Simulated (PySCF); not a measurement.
Gas-phase reaction: H2S2 ⇌ 2 S + 2 H

Computed with PySCF (xtb for GFN2) and rigid-rotor harmonic-oscillator thermochemistry at 1 bar. † marks an energy on the PBE0/def2-TZVP geometry and frequencies; other levels use their own. MP2 and CCSD(T) freeze the core. 6-31G* has spherical d functions here. Open shells (unrestricted): S (multiplicity 3, electronic degeneracy 9), H (multiplicity 2); the rest are closed-shell singlets. GFN2 has no spin-polarisation term. Spin-orbit splitting is ignored; it lowers the true energy and changes the entropy of S. B3LYP is the form with VWN-RPA correlation. No R ln 2 is added for the mirror-image form of H2S2. MP2 isn't extrapolated to the basis-set limit; its ΔH°(298 K) is 840.1 kJ in def2-SVP and 938.7 kJ in def2-TZVPP. CCSD(T) isn't extrapolated to the basis-set limit; its ΔH°(298 K) is 850.1 kJ in def2-SVP and 934.6 kJ in def2-TZVPP. The harmonic model lacks anharmonicity and excited electronic states, which grow with temperature; levels with a mode under 35 cm⁻¹ are left out. Internal rotation in H2S2 is treated as a harmonic vibration of one conformer, which makes the entropy rough.

ΔH° and ΔS° at 298 K: B3LYP/6-31G* 915 kJ, 318 J/K; CCSD(T)/def2-TZVPP† 935 kJ, 319 J/K; GFN2-xTB 1107 kJ, 316 J/K; HF/6-31G* 552 kJ, 320 J/K; MP2/def2-SVP† 840 kJ, 319 J/K.

Task: With the heat capacities included, give log10 K (1 bar) at 800, 1000, 1200, 1400, 1800 K from B3LYP/6-31G*, CCSD(T)/def2-TZVPP†, GFN2-xTB, HF/6-31G*, MP2/def2-SVP†.

Result: 
| T (K) | B3LYP/6-31G* | CCSD(T)/def2-TZVPP† | GFN2-xTB | HF/6-31G* | MP2/def2-SVP† |
|---|---|---|---|---|---|
| 800 | -42.6 | -43.8 | -55.3 | -18.8 | -37.7 |
| 1000 | -30.5 | -31.4 | -40.7 | -11.4 | -26.5 |
| 1200 | -22.4 | -23.2 | -30.9 | -6.4 | -19.0 |
| 1400 | -16.6 | -17.2 | -23.9 | -2.9 | -13.7 |
| 1800 | -8.8 | -9.3 | -14.6 | 1.9 | -6.6 |
